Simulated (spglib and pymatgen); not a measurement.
Ca6MnN5 in P6₃/mcm

```cif
data_Ca12Mn2N10
_chemical_formula_sum 'Ca12 Mn2 N10'
_space_group_name_H-M_alt 'P63/mcm'
_space_group_IT_number 193
_space_group_name_Hall '-P 6c 2'
_cell_length_a 6.20582
_cell_length_b 6.20582
_cell_length_c 12.29516
_cell_angle_alpha 90.000
_cell_angle_beta 90.000
_cell_angle_gamma 120.000
loop_
_atom_site_label
_atom_site_type_symbol
_atom_site_symmetry_multiplicity
_atom_site_Wyckoff_symbol
_atom_site_fract_x
_atom_site_fract_y
_atom_site_fract_z
_atom_site_occupancy
Ca1 Ca 12 k 0.39467 0.39467 0.11889 1
Mn1 Mn 2 a 0.00000 0.00000 0.25000 1
N1 N 6 g 0.28599 0.28599 0.75000 1
N2 N 4 d 0.33333 0.66667 0.00000 1
```

Q: Do the factor-group analysis of the Γ-point phonons.

A: Point group 6/mmm, 24 atoms in the primitive cell, 72 modes. Γ = 3A1g + 3A2g + 2B1g + 4B2g + 5E1g + 7E2g + A1u + 5A2u + 4B1u + 2B2u + 7E1u + 5E2u. Acoustic: A2u + E1u. IR active: 4A2u + 6E1u. Raman active: 3A1g + 5E1g + 7E2g. Silent: 3A2g + 2B1g + 4B2g + A1u + 4B1u + 2B2u + 5E2u. (Labels as in phonopy's character tables, standard setting.)

The structure is the DFT-relaxed one (GGA, GGA+U or r2SCAN) of Materials Project entry mp-17577. By spglib and pymatgen, symprec 0.01 Å.
